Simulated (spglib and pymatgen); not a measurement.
```cif
data_Ga16Ir6Tb6
_chemical_formula_sum 'Tb6 Ga16 Ir6'
_space_group_name_H-M_alt 'Immm'
_space_group_IT_number 71
_space_group_name_Hall '-I 2 2'
_cell_length_a 4.22897
_cell_length_b 9.92083
_cell_length_c 12.34852
_cell_angle_alpha 90.000
_cell_angle_beta 90.000
_cell_angle_gamma 90.000
loop_
_space_group_symop_operation_xyz
  'x, y, z'
  '-x, -y, -z'
  '-x, -y, z'
  'x, y, -z'
  'x, -y, -z'
  '-x, y, z'
  '-x, y, -z'
  'x, -y, z'
  'x+1/2, y+1/2, z+1/2'
  '-x+1/2, -y+1/2, -z+1/2'
  '-x+1/2, -y+1/2, z+1/2'
  'x+1/2, y+1/2, -z+1/2'
  'x+1/2, -y+1/2, -z+1/2'
  '-x+1/2, y+1/2, z+1/2'
  '-x+1/2, y+1/2, -z+1/2'
  'x+1/2, -y+1/2, z+1/2'
loop_
_atom_site_label
_atom_site_type_symbol
_atom_site_symmetry_multiplicity
_atom_site_Wyckoff_symbol
_atom_site_fract_x
_atom_site_fract_y
_atom_site_fract_z
_atom_site_occupancy
Tb1 Tb 2 c 0.00000 0.00000 0.50000 1
Tb2 Tb 4 i 0.00000 0.00000 0.17214 1
Ga1 Ga 8 l 0.00000 0.28538 0.37578 1
Ga2 Ga 8 l 0.00000 0.37100 0.16674 1
Ir1 Ir 2 b 0.50000 0.00000 0.00000 1
Ir2 Ir 4 g 0.00000 0.21657 0.00000 1
```

### Question
Which lines does a powder of this crystal give with Ag Kα radiation (λ = 0.560885 Å)?

### Answer
Simulated powder pattern, Ag Kα, λ = 0.560885 Å (kinematic, ideal powder, no thermal factors, no anomalous dispersion; the 30 strongest lines at most, above 1 %, up to 2θ = 30°):

```json
[
 {"2θ (°)": "4.16", "d (Å)": "7.734", "I/Imax (%)": "19", "hkl": "(011)"},
 {"2θ (°)": "5.21", "d (Å)": "6.174", "I/Imax (%)": "23", "hkl": "(002)"},
 {"2θ (°)": "10.33", "d (Å)": "3.114", "I/Imax (%)": "16", "hkl": "(121)"},
 {"2θ (°)": "10.91", "d (Å)": "2.950", "I/Imax (%)": "7.2", "hkl": "(103)"},
 {"2θ (°)": "12.36", "d (Å)": "2.605", "I/Imax (%)": "8.2", "hkl": "(130)"},
 {"2θ (°)": "12.49", "d (Å)": "2.578", "I/Imax (%)": "14", "hkl": "(033)"},
 {"2θ (°)": "12.70", "d (Å)": "2.535", "I/Imax (%)": "100", "hkl": "(123)"},
 {"2θ (°)": "12.98", "d (Å)": "2.480", "I/Imax (%)": "11", "hkl": "(040)"},
 {"2θ (°)": "13.42", "d (Å)": "2.400", "I/Imax (%)": "18", "hkl": "(132)"},
 {"2θ (°)": "14.00", "d (Å)": "2.301", "I/Imax (%)": "9.2", "hkl": "(042)"},
 {"2θ (°)": "15.11", "d (Å)": "2.133", "I/Imax (%)": "8.0", "hkl": "(105)"},
 {"2θ (°)": "15.24", "d (Å)": "2.114", "I/Imax (%)": "30", "hkl": "(200)"},
 {"2θ (°)": "15.66", "d (Å)": "2.058", "I/Imax (%)": "18", "hkl": "(006)"},
 {"2θ (°)": "16.20", "d (Å)": "1.991", "I/Imax (%)": "17", "hkl": "(134)"},
 {"2θ (°)": "16.46", "d (Å)": "1.959", "I/Imax (%)": "29", "hkl": "(125)+(051)"},
 {"2θ (°)": "17.96", "d (Å)": "1.796", "I/Imax (%)": "4.1", "hkl": "(150)"},
 {"2θ (°)": "19.75", "d (Å)": "1.635", "I/Imax (%)": "7.9", "hkl": "(233)"},
 {"2θ (°)": "20.07", "d (Å)": "1.609", "I/Imax (%)": "7.0", "hkl": "(240)"},
 {"2θ (°)": "20.75", "d (Å)": "1.557", "I/Imax (%)": "6.3", "hkl": "(242)"},
 {"2θ (°)": "20.89", "d (Å)": "1.547", "I/Imax (%)": "5.8", "hkl": "(127)+(055)"},
 {"2θ (°)": "21.92", "d (Å)": "1.475", "I/Imax (%)": "14", "hkl": "(206)"},
 {"2θ (°)": "22.42", "d (Å)": "1.442", "I/Imax (%)": "11", "hkl": "(163)"},
 {"2θ (°)": "22.51", "d (Å)": "1.437", "I/Imax (%)": "9.3", "hkl": "(251)"},
 {"2θ (°)": "23.92", "d (Å)": "1.353", "I/Imax (%)": "7.7", "hkl": "(156)"},
 {"2θ (°)": "25.15", "d (Å)": "1.288", "I/Imax (%)": "15", "hkl": "(323)"},
 {"2θ (°)": "25.56", "d (Å)": "1.268", "I/Imax (%)": "4.1", "hkl": "(246)"},
 {"2θ (°)": "25.68", "d (Å)": "1.262", "I/Imax (%)": "6.5", "hkl": "(129)"},
 {"2θ (°)": "26.31", "d (Å)": "1.232", "I/Imax (%)": "4.7", "hkl": "(174)"},
 {"2θ (°)": "28.40", "d (Å)": "1.143", "I/Imax (%)": "7.5", "hkl": "(183)+(219)"},
 {"2θ (°)": "29.90", "d (Å)": "1.087", "I/Imax (%)": "4.1", "hkl": "(239)"}
]
```

Coordinates from mp-1103954 of the Materials Project (computed, not measured). Worked out with spglib and pymatgen to 0.01 Å.
